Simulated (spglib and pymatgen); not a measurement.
NdTaTiO6 in Pna2₁

Space group Pna2₁ (No. 33); a = 11.111 Å, b = 5.387 Å, c = 7.551 Å, α = 90.00°, β = 90.00°, γ = 90.00°

```json
[
 {"atom": "Nd", "site": "4a", "symmetry": "1", "x": "0.0443", "y": "0.5442", "z": "0.2486"},
 {"atom": "Ti", "site": "4a", "symmetry": "1", "x": "0.1429", "y": "0.0355", "z": "0.9927"},
 {"atom": "Ta", "site": "4a", "symmetry": "1", "x": "0.1434", "y": "0.0382", "z": "0.5063"},
 {"atom": "O", "site": "4a", "symmetry": "1", "x": "0.1218", "y": "0.1595", "z": "0.7522"},
 {"atom": "O", "site": "4a", "symmetry": "1", "x": "0.2103", "y": "0.3702", "z": "0.0599"},
 {"atom": "O", "site": "4a", "symmetry": "1", "x": "0.2125", "y": "0.3749", "z": "0.4408"},
 {"atom": "O", "site": "4a", "symmetry": "1", "x": "0.1432", "y": "0.9525", "z": "0.2489"},
 {"atom": "O", "site": "4a", "symmetry": "1", "x": "0.4731", "y": "0.2650", "z": "0.0383"},
 {"atom": "O", "site": "4a", "symmetry": "1", "x": "0.4746", "y": "0.2693", "z": "0.4623"}
]
```

### Question
Do the factor-group analysis of the Γ-point phonons.

### Answer
Point group mm2, 36 atoms in the primitive cell, 108 modes. Γ = 27A1 + 27A2 + 27B1 + 27B2. Acoustic: A1 + B1 + B2. IR active: 26A1 + 26B1 + 26B2. Raman active: 26A1 + 27A2 + 26B1 + 26B2. Silent: none. (Labels as in phonopy's character tables, standard setting.)

The structure is the DFT-relaxed one (GGA, GGA+U or r2SCAN) of Materials Project entry mp-1220116. Worked out with spglib and pymatgen to 0.01 Å.
